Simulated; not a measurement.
DFT, PBE, plane waves, the program's default PAW files, spin-polarised: bcc Fe, atoms displaced (Fe16), 16 atoms, spin-polarised from a ferromagnetic start (3 μB on Fe). Basis and mesh were picked for this test and aren't claimed converged.

```json
{
  "cell": "5.73, 5.73, 5.73 Å; 90, 90, 90°",
  "distance_to_the_nearest_atom": "2.33 to 2.43 Å",
  "task": "single point",
  "k mesh": "4×4×4",
  "hamiltonian.xc": "pbe",
  "kind_of_files": "paw",
  "scf.occupations.method": "fermi_dirac",
  "scf.occupations.width": "0.1 eV",
  "output.forces": "true",
  "magnetization.spin_polarized": "true",
  "memory maximum (--max-ram)": "200GiB",
  "accuracy": "medium (default)",
  "basis.xc_grid": "2 (default)",
  "scf.eigensolver.kind": "auto (default)",
  "scf.mixing.algorithm": "auto (default)",
  "scf.mixing.preconditioner": "auto (default)",
  "scf.convergence.dr2_threshold": "1e-07 (default)",
  "scf.lower_state_search": "light (default)",
  "k-points after symmetry (for each spin)": "36",
  "bands_at_the_start": "183",
  "electrons": "256",
  "plane waves at Γ": "3743",
  "cutoff (eV)": "420",
  "FFT grid": "40×40×40",
  "symmetry_operations": "1"
}
```

Machine: one whole node, Arm Neoverse V2, 96 cores on 1 socket, no SMT, 1 L3 cache group.

Each time is the median wall time of two to five repeats, run one at a time on the otherwise empty machine; start-up is included. Processes are pinned to neighbouring cores unless said otherwise. The build: release build for Arm (Neoverse V2), one process with threads; another build can shift the numbers. Scratch files lie in a memory file system.

First run (88 threads, scf.eigensolver.full_accuracy = false (default), basis.precision = auto (default), scf.algorithm = auto (default), scf.eigensolver.mixed_precision = false (default)):

```
── phase timings ───────────────────────
phase                  total
diag                  6.854s
density               0.589s
forces                0.143s
potential             0.108s
complement_search     0.094s
mixing                0.032s
fermi                 0.031s
energy                0.010s
paw_out               0.002s
xc_out                0.002s
energy_assemble       0.002s
hubbard               0.000s
work_function         0.000s
charged_cell          0.000s
efg                   0.000s
Σ                     7.867s
```

Second run:

```
── phase timings ───────────────────────
phase                  total
diag                 16.224s
density               0.579s
forces                0.126s
potential             0.109s
complement_search     0.094s
mixing                0.033s
fermi                 0.031s
energy                0.011s
paw_out               0.003s
xc_out                0.002s
energy_assemble       0.002s
hubbard               0.000s
efg                   0.000s
work_function         0.000s
charged_cell          0.000s
Σ                    17.214s
```

Which of these changes turns the first timing block into the second?
A) scf.algorithm = density_mixing
B) scf.eigensolver.mixed_precision = true
C) basis.precision = f64
D) scf.eigensolver.full_accuracy = true

D, scf.eigensolver.full_accuracy = true. The largest move is in band solves (diag): 6.9 s to 16 s. The band solves carry the change: the iterations make 328589 against 860992 applications of H to a band, at 0.021 against 0.019 ms of diag time each. The other changes gave 14 s (basis.precision = f64), 10.0 s (scf.algorithm = density_mixing), 29 s (scf.eigensolver.mixed_precision = true), against 21 s here and 11 s at first.

Keys are those of the program.
